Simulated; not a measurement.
# Meshes and cutoff for the phonons of BaAlPb (built on the sites of a database entry of BaAlGe), part 3 of 3

Wanted: convergence of the phonons of BaAlPb (built on the sites of a database entry of BaAlGe) against cost.

DFT LDA, scalar-relativistic, plane waves, PAW.

So far. Step 8 (Another k mesh, q mesh 2×2×2): The highest optical mode at the zone centre (no LO-TO term) is 282.3 cm⁻¹, +0.0 cm⁻¹ against the base run. Step 9 (Another k mesh, k-mesh 18×18×12, q mesh 2×2×2): The highest optical mode at the zone centre (no LO-TO term) is 283.5 cm⁻¹, +1.2 cm⁻¹ against the base run. The relaxed cell has a = 4.677, c = 4.972 Å (conventional setting).

The structure was built from a prototype and need not be the compound's stable phase.

## Step 14: Another cutoff, cutoff 360 eV, q mesh 2×2×2

The cutoff is set to 360 eV on a small fixed q mesh.

Input file input.yaml:

```yaml
crystal:
  lattice:
    - [4.6766645415, -3.0216e-06, 0.0]
    - [-2.3383296539, 4.0501118087, 0.0]
    - [0.0, 0.0, 4.9719999383]
  atoms:
    - { symbol: Ba, position: [0.0, 0.0, 0.0] }
    - { symbol: Al, position: [0.6666666667, 0.3333333333, 0.5] }
    - { symbol: Pb, position: [0.3333333333, 0.6666666667, 0.5] }
kpoints:
  mp_grid: { grid: [12, 12, 8] }
hamiltonian:
  xc: lda
scf:
  occupations: { method: methfessel_paxton, width: 0.2 }
output:
  eigenvalues: true
phonons:
  method: dfpt
  qmesh: [2, 2, 2]
  temperatures: { t_max: 1000, t_step: 50 }
  qpath:
    path:
      - [[0.0, 0.0, 0.0], [0.5, 0.0, 0.0], [0.33333333, 0.33333333, 0.0], [0.0, 0.0, 0.0], [0.0, 0.0, 0.5], [0.5, 0.0, 0.5], [0.33333333, 0.33333333, 0.5], [0.0, 0.0, 0.5]]
      - [[0.5, 0.0, 0.5], [0.5, 0.0, 0.0]]
      - [[0.33333333, 0.33333333, 0.5], [0.33333333, 0.33333333, 0.0]]
    npoints: 10
basis:
  ecutwfc: 360
```

Command:

```
$ dft run input.yaml --threads 8 --pin off --max-ram 14336MiB --backend cpu --events-out ev --progress --plain --runs-dir out
```

Numbers of over 12 decimals in the logs are rounded to 6 here.

What it wrote:

```text
[...]
Crystal: 3 atoms, lattice volume = 94.175 Å³
Basis set: ecut = 360 eV, 1461 PW (Γ), exchange–correlation on 60×60×64 points (8 copies of the dense FFT grid, shifted against one another)
Bands: 18, of which v1, the nominal top of the filled ones, is band 14 counted from 1 (13 counted from 0)
Symmetry: 12 space group operations
k-points: 95 of 1152 (time reversal used)
[...]
k-point 94: bands = [... 10 lower, 2.8862, 5.8504, 7.4496, 8.0630, 11.1090, 11.4823, 12.1606, 12.7871]
[...]
ASR residual: 6.506e-5 → 0.000e0 eV/Å²; symmetrization residual: 3.923e-6 eV/Å²
  ASR residual per site (eV/Å²): 1.84e-5 3.68e-6 6.51e-5
  Γ frequencies (cm⁻¹): -60.39 0.00 0.00 0.00 88.19 88.19 102.59 282.57 282.57
--- Phonons (arbitrary-q DFPT): 4 irreducible q on the 2×2×2 mesh ---
[...]
interpolated dispersion: 93 rows × 9 modes
[...]
[key lines of the parts left out:]
SCF converged after 10 iterations
Free energy (F): -17895.937598 eV
Fermi energy:    8.515491 eV
```

Wall time 2.4 min (8 threads of Arm Neoverse V2, shared host); peak memory 1.6 GiB; 18 min of CPU time.

The highest optical mode at the zone centre (no LO-TO term) is 282.6 cm⁻¹, +0.3 cm⁻¹ against the base run.

## Step 15: Another cutoff, cutoff 550 eV, q mesh 2×2×2

The cutoff is set to 550 eV on a small fixed q mesh.

input.yaml: that of step 14 with these lines changed.

```diff
@@ -28,2 +28,2 @@
 basis:
-  ecutwfc: 360
+  ecutwfc: 550
```

What it wrote:

```text
[...]
Crystal: 3 atoms, lattice volume = 94.175 Å³
Basis set: ecut = 550 eV, 2761 PW (Γ), exchange–correlation on 72×72×80 points (8 copies of the dense FFT grid, shifted against one another)
Bands: 18, of which v1, the nominal top of the filled ones, is band 14 counted from 1 (13 counted from 0)
Symmetry: 12 space group operations
k-points: 95 of 1152 (time reversal used)
[...]
k-point 94: bands = [... 10 lower, 2.8871, 5.8497, 7.4491, 8.0619, 11.1079, 11.4821, 12.1605, 12.7865]
[...]
ASR residual: 1.035e-4 → 0.000e0 eV/Å²; symmetrization residual: 8.345e-6 eV/Å²
  ASR residual per site (eV/Å²): 2.41e-5 1.23e-5 1.04e-4
  Γ frequencies (cm⁻¹): -60.32 0.00 0.00 0.00 88.17 88.17 102.55 282.27 282.27
--- Phonons (arbitrary-q DFPT): 4 irreducible q on the 2×2×2 mesh ---
[...]
interpolated dispersion: 93 rows × 9 modes
[...]
[key lines of the parts left out:]
SCF converged after 10 iterations
Free energy (F): -17895.945373 eV
Fermi energy:    8.514779 eV
```

It took 4.3 min on 8 threads; peak memory 2.6 GiB; 33 min of CPU time.

Frequencies (cm⁻¹) solved at each irreducible wavevector; negative means imaginary. Frequencies by wavevector, by row:

```
q in reciprocal lattice units  star  mode 1  mode 2  mode 3  mode 4  mode 5  mode 6  mode 7  mode 8  mode 9
                        0 0 0     1   -60.3       0       0       0    88.2    88.2   102.5   282.3   282.3
                     0 0 -0.5     1   -83.5    53.1    53.1    66.2    76.3    76.3    92.4   282.3   282.3
                     0 -0.5 0     3   -56.1    49.6      53    72.7    77.4    89.6   100.9   275.9   276.5
                  0 -0.5 -0.5     3   -88.6    32.2    55.5    72.2    77.5      85   103.9   270.7   276.5
```

The highest optical mode at the zone centre (no LO-TO term) is 282.3 cm⁻¹, +0.0 cm⁻¹ against the base run.

## Step 16: Results

| Quantity | Value |
| --- | --- |
| highest optical mode at the zone centre (no LO-TO term), k-mesh 4×4×2 | 285 cm⁻¹ |
| highest optical mode at the zone centre (no LO-TO term), k-mesh 6×6×4 | 281 cm⁻¹ |
| highest optical mode at the zone centre (no LO-TO term), k-mesh 8×8×6 | 284 cm⁻¹ |
| highest optical mode at the zone centre (no LO-TO term), k-mesh 12×12×8 | 282 cm⁻¹ |
| highest optical mode at the zone centre (no LO-TO term), k-mesh 18×18×12 | 283 cm⁻¹ |
| highest optical mode at the zone centre (no LO-TO term), cutoff 170 eV | 317 cm⁻¹ |
| highest optical mode at the zone centre (no LO-TO term), cutoff 230 eV | 278 cm⁻¹ |
| highest optical mode at the zone centre (no LO-TO term), cutoff 290 eV | 282 cm⁻¹ |
| highest optical mode at the zone centre (no LO-TO term), cutoff 360 eV | 283 cm⁻¹ |
| highest optical mode at the zone centre (no LO-TO term), cutoff 550 eV | 282 cm⁻¹ |

In words: The base run has imaginary modes (down to 95i cm⁻¹), and the series also tests whether they stay. Over the whole k mesh series, coarse runs included, the lowest mode on the q mesh (acoustic modes at Γ apart) runs from -102.5 to -70.0 cm⁻¹; the two finest runs still differ by up to 4.8 cm⁻¹ in a solved mode, so convergence is not shown. Over the whole cutoff series, coarse runs included, the lowest mode on the q mesh (acoustic modes at Γ apart) runs from -114.1 to -88.6 cm⁻¹; from 360 eV on all solved modes stay within 0.3 cm⁻¹ of the finest run (550 eV), against a tolerance of 2.8. All runs share the cell relaxed at the base settings, which is not exactly at rest under another k mesh or cutoff. With no gap, or one that is small against the smearing, the frequencies hang on the k mesh and the smearing, most of all near Kohn anomalies. The phonon runs are without spin polarisation, although the cell has an odd electron count. Spin-orbit coupling is left out, which can matter for the heavy elements here. The starting cell was built on a prototype and not taken from a measurement, so the phase need not exist. These are harmonic frequencies at zero temperature: anharmonic shifts, linewidths and thermal expansion are left out.

[Logs are printed without paths, hosts, clocks, repeated set-up lines and the standing remarks that a program may print on its own settings, such as how far it seeks lower states.]

[Hosts, paths, dates, database ids (printed as entryN), source tags and the programs' standing remarks are cut or masked in the printed files.]
